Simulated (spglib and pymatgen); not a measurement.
A powder of Y3Tm is hexagonal.

Simulated powder pattern, Fe Kα, λ = 1.93735 Å (kinematic, ideal powder, no thermal factors, no anomalous dispersion; the 18 strongest lines at most, above 1 %, up to 2θ = 90°):

```
2θ (°)  I/Imax (%)
------  ----------
17.81          4.2
26.27          9.2
31.10          4.4
36.06           24
38.87           26
41.15          100
50.59          2.6
52.46          3.8
54.06           16
64.84           18
71.22          1.5
71.93           21
76.49          2.9
78.25           22
79.74           16
80.42          1.2
83.44          3.2
89.31          4.3
```

What lattice and cell parameters give these lines?

Centring P, a = b = 7.2273 Å, c = 5.8223 Å, α = β = 90.00°, γ = 120.00°. Lines: 17.81° (1 0 -1 0), 26.27° (1 0 -1 1), 31.10° (1 1 -2 0), 36.06° (2 0 -2 0), 38.87° (0002), 41.15° (2 0 -2 1), 50.59° (1 1 -2 2), 52.46° (2 1 -3 1), 54.06° (2 0 -2 2), 64.84° (2 2 -4 0), 71.22° (3 1 -4 1), 71.93° (2 0 -2 3), 76.49° (4 0 -4 0), 78.25° (2 2 -4 2), 79.74° (4 0 -4 1), 80.42° (2 1 -3 3), 83.44° (0004), 89.31° (4 0 -4 2). The structure behind the pattern has space group P6₃/mmc (No. 194); the lines alone need not fix it.

The structure is the DFT-relaxed one (GGA, GGA+U or r2SCAN) of Materials Project entry mp-981249. Analysis: spglib and pymatgen, 0.01 Å.
